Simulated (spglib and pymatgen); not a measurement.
# Sr3(AlAs2)2 structure problem

```
CELL_PARAMETERS angstrom
      6.78628    -5.23623     0.00000
      6.78628     5.23623     0.00000
     -0.06656     0.00000     6.84415
ATOMIC_POSITIONS crystal
  Sr 0.74813 0.00701 0.46171
  Sr 0.25187 0.99299 0.53829
  Sr 0.99299 0.25187 0.03829
  Sr 0.00701 0.74813 0.96171
  Sr 0.59817 0.40183 0.75000
  Sr 0.40183 0.59817 0.25000
  Al 0.58166 0.82816 0.91855
  Al 0.41834 0.17184 0.08145
  Al 0.17184 0.41834 0.58145
  Al 0.82816 0.58166 0.41855
  As 0.70739 0.05895 0.97561
  As 0.29261 0.94105 0.02439
  As 0.94105 0.29261 0.52439
  As 0.05895 0.70739 0.47561
  As 0.57758 0.74102 0.57487
  As 0.42242 0.25898 0.42513
  As 0.25898 0.42242 0.92513
  As 0.74102 0.57758 0.07487
```

Q: Write the same structure as an XYZ file.

A: 
```xyz
18
Lattice="6.7863 -5.2362 0.0000 6.7863 5.2362 0.0000 -0.0666 0.0000 6.8441" Properties=species:S:1:pos:R:3 pbc="T T T"
Sr     5.0939    -3.8807     3.1600
Sr     8.4121     3.8807     3.6841
Sr     8.4454    -3.8807     0.2621
Sr     5.0606     3.8807     6.5821
Sr     6.7364    -1.0281     5.1331
Sr     6.7696     1.0281     1.7110
Al     9.5063     1.2907     6.2867
Al     3.9997    -1.2907     0.5575
Al     3.9664     1.2907     3.9795
Al     9.5396    -1.2907     2.8646
As     5.1357    -3.3954     6.6772
As     8.3703     3.3954     0.1669
As     8.3371    -3.3954     3.5890
As     5.1689     3.3954     3.2551
As     8.9101     0.8558     3.9345
As     4.5959    -0.8558     2.9097
As     4.5626     0.8558     6.3317
As     8.9434    -0.8558     0.5124
```

Structure: Materials Project mp-1189305, relaxed with DFT. By spglib and pymatgen, symprec 0.01 Å.
